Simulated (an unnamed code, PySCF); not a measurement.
Molecule: C$_{2}$H$_{2}$ (charge 0, singlet). SMILES: [CH2][C]
Geometry: optimised at B3LYP-D3(BJ)/def2-TZVP (unnamed code).

Quantity: atomisation energy (electronic, to ground-state atoms), in kcal/mol. Valence correlation only, unless marked. UHF or UKS for open shells. Spin-orbit coupling is left out. Non-relativistic. The coupled-cluster limit lacks core correlation, which all-electron functionals hold. Basis-set limits of correlation are two-point, X^-3; Hartree-Fock from the larger set.

The Hartree-Fock reference is unstable (checked in the largest basis), which strains HF and MP2. 

| level | program | atomisation energy (kcal/mol) |
|---|---|---|
| BLYP/def2-TZVPD | unnamed code | 361.0 |
| revPBE-D4/def2-TZVPD | unnamed code + dftd4 | 360.6 |
| TPSS/def2-TZVPD | PySCF | … |
| SCS-MP2/aug-cc-pVDZ | unnamed code | 333.4 |
| CCSD/def2-QZVPP | unnamed code | … |
| CCSD(T)/CBS(aug-cc-pVTZ,aug-cc-pVQZ) | unnamed code | 358.1 |

Complete the blanks.


- TPSS/def2-TZVPD, atomisation energy (kcal/mol): 360.8
- CCSD/def2-QZVPP, atomisation energy (kcal/mol): 347.8
